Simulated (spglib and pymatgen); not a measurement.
**Rh2Se3 in Pbcn**

Space group Pbcn (No. 60); a = 8.959 Å, b = 6.335 Å, c = 6.469 Å, α = 90.00°, β = 90.00°, γ = 90.00°

```csv
atom,site,symmetry,x,y,z
Rh,8d,1,0.1067,0.2519,0.0332
Se,8d,1,0.1512,0.3903,0.3946
Se,4c,.2.,0.0000,0.0467,0.7500
```

**Question.** Expand the sites to the full conventional cell.

**Answer.** 20 atoms, in fractional coordinates:

| atom | x | y | z |
|---|---|---|---|
| Rh | 0.1067 | 0.2519 | 0.0332 |
| Rh | 0.1067 | 0.7481 | 0.5332 |
| Rh | 0.3933 | 0.2481 | 0.5332 |
| Rh | 0.3933 | 0.7519 | 0.0332 |
| Rh | 0.6067 | 0.2481 | 0.9668 |
| Rh | 0.6067 | 0.7519 | 0.4668 |
| Rh | 0.8933 | 0.2519 | 0.4668 |
| Rh | 0.8933 | 0.7481 | 0.9668 |
| Se | 0.1512 | 0.3903 | 0.3946 |
| Se | 0.1512 | 0.6097 | 0.8946 |
| Se | 0.3488 | 0.1097 | 0.8946 |
| Se | 0.3488 | 0.8903 | 0.3946 |
| Se | 0.6512 | 0.1097 | 0.6054 |
| Se | 0.6512 | 0.8903 | 0.1054 |
| Se | 0.8488 | 0.3903 | 0.1054 |
| Se | 0.8488 | 0.6097 | 0.6054 |
| Se | 0.0000 | 0.0467 | 0.7500 |
| Se | 0.0000 | 0.9533 | 0.2500 |
| Se | 0.5000 | 0.4533 | 0.2500 |
| Se | 0.5000 | 0.5467 | 0.7500 |

Coordinates from mp-1105666 of the Materials Project (computed, not measured). By spglib and pymatgen, symprec 0.01 Å.
